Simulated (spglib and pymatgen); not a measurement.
A powder of MnAlNi6 is tetragonal.

Simulated powder pattern, Cu Kα, λ = 1.54184 Å (kinematic, ideal powder, no thermal factors, no anomalous dispersion; the 18 strongest lines at most, above 1 %, up to 2θ = 90°):

```
2θ (°)  I/Imax (%)
------  ----------
12.48          4.9
25.11          1.1
25.27          2.3
28.28          1.4
35.93          1.9
44.43          100
51.53           15
51.90           31
53.42          1.2
76.16           17
76.46          8.8
```

Problem. Index the lines and give the lattice centring and cell parameters.

Solution. Centring P, a = 3.524 Å, b = 3.524 Å, c = 7.094 Å, α = 90.00°, β = 90.00°, γ = 90.00°. Lines: 12.48° (001), 25.11° (002), 25.27° (100), 28.28° (101), 35.93° (102), 44.43° (112), 51.53° (004), 51.90° (200), 53.42° (113), 76.16° (204), 76.46° (220). The structure behind the pattern has space group P4/mmm (No. 123); the lines alone need not fix it.

Structure: Materials Project mp-1221740, relaxed with DFT. By spglib and pymatgen, symprec 0.01 Å.
